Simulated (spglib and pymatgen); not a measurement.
Simulated powder pattern, Co Kα, λ = 1.79026 Å (kinematic, ideal powder, no thermal factors, no anomalous dispersion; the 14 strongest lines at most, above 1 %, up to 2θ = 90°):

```json
[
 {"2θ (°)": "14.89", "I/Imax (%)": "4.7"},
 {"2θ (°)": "34.83", "I/Imax (%)": "4.1"},
 {"2θ (°)": "38.07", "I/Imax (%)": "15"},
 {"2θ (°)": "43.01", "I/Imax (%)": "36"},
 {"2θ (°)": "45.76", "I/Imax (%)": "100"},
 {"2θ (°)": "50.09", "I/Imax (%)": "34"},
 {"2θ (°)": "53.36", "I/Imax (%)": "8.4"},
 {"2θ (°)": "59.52", "I/Imax (%)": "4.2"},
 {"2θ (°)": "64.61", "I/Imax (%)": "3.5"},
 {"2θ (°)": "70.17", "I/Imax (%)": "6.5"},
 {"2θ (°)": "75.54", "I/Imax (%)": "8.2"},
 {"2θ (°)": "78.84", "I/Imax (%)": "34"},
 {"2θ (°)": "80.79", "I/Imax (%)": "9.5"},
 {"2θ (°)": "85.96", "I/Imax (%)": "4.9"}
]
```

**Question.** To which candidate does the pattern belong?
(A) Zr6Zn23Si, Fm-3m (No. 225), a = b = c = 12.2845 Å, α = β = γ = 90.00°
(B) Zr4CuP, P4/mcc (No. 124), a = b = 6.4995 Å, c = 5.4253 Å, α = β = γ = 90.00°
(C) Zr3ZnCu2, Fd-3m, origin choice 1 (No. 227), a = b = c = 11.9619 Å, α = β = γ = 90.00°
(D) Zr5CuSn3, P6₃/mcm (No. 193), a = b = 8.6463 Å, c = 5.8787 Å, α = β = 90.00°, γ = 120.00°

**Answer.** C, Zr3ZnCu2, Fd-3m, origin choice 1 (No. 227), a = b = c = 11.9619 Å, α = β = γ = 90.00°

Other candidates: Zr4CuP, DFT-relaxed, Materials Project mp-581733; Zr6Zn23Si, DFT-relaxed, Materials Project mp-1207426; Zr5CuSn3, DFT-relaxed, Materials Project mp-1106301.

Structure: Materials Project mp-1192282, relaxed with DFT. By spglib and pymatgen, symprec 0.01 Å.
